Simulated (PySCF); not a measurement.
Calculation: PBE0-D4/def2-TZVP in PySCF. Isolated molecules, 0 K electronic values unless said otherwise. One relaxed conformer stands for a flexible species; it need not be the lowest. Excitations are Tamm–Dancoff values on a coarser integration grid. The basis has no diffuse functions, so Rydberg states are missing or too high.

Reference species (SMILES): `C=BC` (neutral, multiplicity 1).

```yaml
T1 excitation (TDA): 3.07 eV
HOMO–LUMO gap: 5.51 eV
S1 oscillator strength: 0.000
```

Changed species: `C=CB`.

Problem. What does the change do to the T1 excitation (TDA), HOMO–LUMO gap and S1 oscillator strength?

Solution. the T1 excitation (TDA) rises by 0.49 eV, to 3.56 eV; the HOMO–LUMO gap increases by 0.91 eV, to 6.42 eV; the S1 oscillator strength hardly moves.
